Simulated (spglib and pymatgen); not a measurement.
# Tb3GaCoS7: one structure

A powder of Tb$_{3}$GaCoS$_{7}$ is hexagonal.

Simulated powder pattern, Mo Kα, λ = 0.71073 Å (kinematic, ideal powder, no thermal factors, no anomalous dispersion; the 18 strongest lines at most, above 1 %, up to 2θ = 45°):

```json
[
 {"2θ (°)": "8.27", "I/Imax (%)": "21"},
 {"2θ (°)": "9.82", "I/Imax (%)": "12"},
 {"2θ (°)": "10.80", "I/Imax (%)": "13"},
 {"2θ (°)": "11.87", "I/Imax (%)": "100"},
 {"2θ (°)": "13.00", "I/Imax (%)": "20"},
 {"2θ (°)": "13.33", "I/Imax (%)": "16"},
 {"2θ (°)": "15.83", "I/Imax (%)": "14"},
 {"2θ (°)": "16.20", "I/Imax (%)": "28"},
 {"2θ (°)": "16.58", "I/Imax (%)": "35"},
 {"2θ (°)": "17.05", "I/Imax (%)": "39"},
 {"2θ (°)": "18.66", "I/Imax (%)": "22"},
 {"2θ (°)": "18.98", "I/Imax (%)": "19"},
 {"2θ (°)": "20.83", "I/Imax (%)": "16"},
 {"2θ (°)": "21.70", "I/Imax (%)": "15"},
 {"2θ (°)": "22.38", "I/Imax (%)": "25"},
 {"2θ (°)": "22.53", "I/Imax (%)": "11"},
 {"2θ (°)": "23.60", "I/Imax (%)": "19"},
 {"2θ (°)": "33.30", "I/Imax (%)": "11"}
]
```

Question: Assign Miller indices and find the cell.

Answer: Centring P, a = b = 9.589 Å, c = 6.122 Å, α = β = 90.00°, γ = 120.00°. Lines: 8.27° (1 0 -1 1), 9.82° (2 0 -2 0), 10.80° (1 1 -2 1), 11.87° (2 0 -2 1), 13.00° (1 2 -3 0)+(2 1 -3 0), 13.33° (0002), 15.83° (1 1 -2 2), 16.20° (3 0 -3 1), 16.58° (2 0 -2 2), 17.05° (2 2 -4 0), 18.66° (1 2 -3 2)+(2 1 -3 2), 18.98° (3 1 -4 1)+(1 3 -4 1), 20.83° (4 0 -4 1), 21.70° (2 2 -4 2), 22.38° (2 0 -2 3), 22.53° (3 2 -5 1)+(2 3 -5 1), 23.60° (1 4 -5 1)+(4 1 -5 1), 33.30° (1 6 -7 1)+(6 1 -7 1). The structure behind the pattern has space group P6₃ (No. 173); the lines alone need not fix it.

Structure: Materials Project mp-1192199, relaxed with DFT. Analysis: spglib and pymatgen, 0.01 Å.
